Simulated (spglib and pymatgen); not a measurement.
Simulated powder pattern, Cu Kα, λ = 1.54184 Å (kinematic, ideal powder, no thermal factors, no anomalous dispersion; the 14 strongest lines at most, above 1 %, up to 2θ = 90°):

```json
[
 {"2θ (°)": "20.33", "I/Imax (%)": "8.1"},
 {"2θ (°)": "24.03", "I/Imax (%)": "22"},
 {"2θ (°)": "30.93", "I/Imax (%)": "5.9"},
 {"2θ (°)": "37.30", "I/Imax (%)": "100"},
 {"2θ (°)": "37.94", "I/Imax (%)": "7.0"},
 {"2θ (°)": "41.35", "I/Imax (%)": "18"},
 {"2θ (°)": "44.31", "I/Imax (%)": "30"},
 {"2θ (°)": "51.03", "I/Imax (%)": "6.0"},
 {"2θ (°)": "59.72", "I/Imax (%)": "3.8"},
 {"2θ (°)": "62.21", "I/Imax (%)": "20"},
 {"2θ (°)": "64.46", "I/Imax (%)": "9.0"},
 {"2θ (°)": "72.73", "I/Imax (%)": "12"},
 {"2θ (°)": "76.90", "I/Imax (%)": "21"},
 {"2θ (°)": "79.52", "I/Imax (%)": "9.4"}
]
```

Task: To which candidate does the pattern belong?
A) TiO2, Pbca (No. 61), a = 5.1491 Å, b = 9.1942 Å, c = 5.4591 Å, α = β = γ = 90.00°
B) Ti3In, I4/mmm (No. 139), a = b = 4.0885 Å, c = 8.7347 Å, α = β = γ = 90.00°
C) Ti5Ga4, P6₃/mcm (No. 193), a = b = 7.8341 Å, c = 5.4199 Å, α = β = 90.00°, γ = 120.00°
D) InP, P6₃mc (No. 186), a = b = 4.1681 Å, c = 6.8400 Å, α = β = 90.00°, γ = 120.00°

Result: B, Ti3In, I4/mmm (No. 139), a = b = 4.0885 Å, c = 8.7347 Å, α = β = γ = 90.00°

Other candidates: Ti5Ga4, DFT-relaxed, Materials Project mp-30675; TiO2, DFT-relaxed, Materials Project mp-1840; InP, DFT-relaxed, Materials Project mp-966800.

The structure is the DFT-relaxed one (GGA, GGA+U or r2SCAN) of Materials Project entry mp-1187541. By spglib and pymatgen, symprec 0.01 Å.
